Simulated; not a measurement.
Consider BiP (buckled honeycomb monolayer).

The cell holds 2 atoms: 1 P and 1 Bi. Cell: a = 3.817 Å, b = 3.817 Å, c = 26.200 Å, α = 90.0°, β = 90.0°, γ = 120.0°. Vacuum lies along c.

```xyz
2
Lattice="3.8174 0.0000 0.0000 -1.9087 3.3059 0.0000 0.0000 0.0000 26.2000" Properties=species:S:1:pos:R:3
P     0.0000    2.2040   12.3620
Bi    1.9087    1.1020   13.8380
```

The structure was relaxed with PBEsol. The runs that relaxed it are not among those shown. Spin-orbit coupling is left out unless a run names it.

Gaps computed with an electronic-structure code without a self-energy: PBEsol 1.43 eV, r2SCAN 1.75 eV and HSE06 2.04 eV.

Question: What gap should G0W0 on PBEsol give (6×6×1 mesh, 641 empty bands, screening to 90 eV, PAW set soft_1 files)?

About 2.19 eV: on its mesh the run moves the gap from 1.44 eV by +0.76 eV. Among the scalar-relativistic levels given, HSE06 is nearest (−0.15 eV). Bands and cutoff are finite, so the gap is not at the basis limit. The miss can reach some tenths of an eV and take either sign; the mesh is an error of its own. Where an edge is built on 6p states of lead, bismuth or thallium, scalar-relativistic gaps usually stand too wide, by a few tenths to over one eV. The mesh in the plane is coarse for a sheet; gap and any exciton binding can still move on denser ones. The many-body steps are scalar-relativistic: spin-orbit coupling is not in them.

Wall times in the study that this comes from, which may hold more runs than are used here (BiP, 2 atoms), all on 4 threads of Arm Neoverse V1, shared host:

| run | level | k-mesh | cutoff | empty bands | screening cutoff | frequencies | wall time |
| --- | --- | --- | --- | --- | --- | --- | --- |
| SCF and bands | PBEsol | 6×6×1 | 420 eV | – | – | – | 3.1 s |
| G0W0 | PBEsol | 6×6×1 | 420 eV | 641 | 90 eV | contour deformation | 7.2 min |
| SCF and bands | HSE06 | 6×6×1 | 420 eV | – | – | – | 56 s |
| SCF and bands | r2SCAN | 9×9×1 | 500 eV | – | – | – | 8.1 s |

[Paths, hosts, dates, memory and timing lines, banners, echoed tables and standing remarks are left out of the program output.]

[Logs are printed without paths, hosts, clocks, repeated set-up lines and the standing remarks that a program may print on its own settings, such as how far it seeks lower states.]

[Runs of the session that timed out or met a known fault of the program may be left out.]

[Cells called generated may have been cut or substituted from an entry of the Crystallography Open Database or the Materials Project.]

[Hosts, paths, dates, database ids (printed as entryN), source tags and the programs' standing remarks are cut or masked in the printed files.]
